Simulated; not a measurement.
Molecule: GdF3, net charge 0, octet state. The spin state was set by rule; other spins were not relaxed. 
Structure (B3LYP-D3(BJ)/def2-TZVP minimum search):
```xyz
4

Gd    -0.0275     0.0566     0.1304
F     -1.6202    -1.1533    -0.2220
F      0.0833     1.6757    -1.0905
F      1.7322    -0.9248     0.3852
```
Charge 0, spin multiplicity 8.

Total electronic energies in hartree. Correlated levels leave the core frozen unless marked. UHF or UKS for open shells. Spin-orbit coupling is left out. The frozen core is the preceding noble-gas configuration, with the filled d and f shells of earlier blocks. In def2 rows, elements after Kr have scalar-relativistic effective core potentials. 

```csv
level,program,energy (Eh)
HF/def2-SVP,unnamed code,-1061.75989
PBE-D4/def2-TZVP,unnamed code + dftd4,-1065.27165
r2SCAN-D4/def2-TZVP,unnamed code + dftd4,-1065.30836
BHLYP-D3(BJ)/def2-TZVP,unnamed code + dftd3,-1065.09551
r2SCAN0/def2-TZVP,unnamed code,-1065.20080
HSE06-D4/def2-TZVP,unnamed code + dftd4,-1065.16408
CAM-B3LYP-D3(BJ)/def2-TZVP,unnamed code + dftd3,-1065.40655
CAM-B3LYP-D4/def2-TZVP,unnamed code + dftd4,-1065.40668
LC-wPBE-D4/def2-TZVP,unnamed code + dftd4,-1065.40286
B2GP-PLYP/def2-TZVP,unnamed code,-1064.43160
B2PLYP-D4/def2-TZVP,unnamed code + dftd4,-1064.66601
PBE-QIDH/def2-TZVP,unnamed code,-1064.44268
RPA@PBE/def2-QZVPP,unnamed code,-1063.67819
MP2/def2-SVP,unnamed code,-1062.46905
```

Totals of different functionals don't rank their quality; only differences between species are comparable.
